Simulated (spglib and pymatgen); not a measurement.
# Er$_{2}$Si$_{4}$Mo$_{3}$ in P2₁/c

Space group P2₁/c (No. 14); a = 6.812 Å, b = 6.876 Å, c = 6.692 Å, α = γ = 90.00°, β = 108.81°

| atom | site | symmetry | x | y | z |
|---|---|---|---|---|---|
| Er | 4e | 1 | 0.1916 | 0.8296 | 0.0626 |
| Si | 4e | 1 | 0.0893 | 0.0441 | 0.3673 |
| Si | 4e | 1 | 0.4955 | 0.1310 | 0.1275 |
| Mo | 2d | -1 | 0.5000 | 0.0000 | 0.5000 |
| Mo | 4e | 1 | 0.2489 | 0.3373 | 0.2483 |

Task: Expand the sites to the full conventional cell.

Result: 18 atoms, in fractional coordinates:

```csv
atom,x,y,z
Er,0.1916,0.6704,0.5626
Er,0.1916,0.8296,0.0626
Er,0.8084,0.1704,0.9374
Er,0.8084,0.3296,0.4374
Si,0.0893,0.0441,0.3673
Si,0.0893,0.4559,0.8673
Si,0.9107,0.5441,0.1327
Si,0.9107,0.9559,0.6327
Si,0.4955,0.1310,0.1275
Si,0.4955,0.3690,0.6275
Si,0.5045,0.6310,0.3725
Si,0.5045,0.8690,0.8725
Mo,0.5000,0.0000,0.5000
Mo,0.5000,0.5000,0.0000
Mo,0.2489,0.1627,0.7483
Mo,0.2489,0.3373,0.2483
Mo,0.7511,0.6627,0.7517
Mo,0.7511,0.8373,0.2517
```

The structure is the DFT-relaxed one (GGA, GGA+U or r2SCAN) of Materials Project entry mp-1106326. (spglib and pymatgen; tolerance 0.01 Å.)
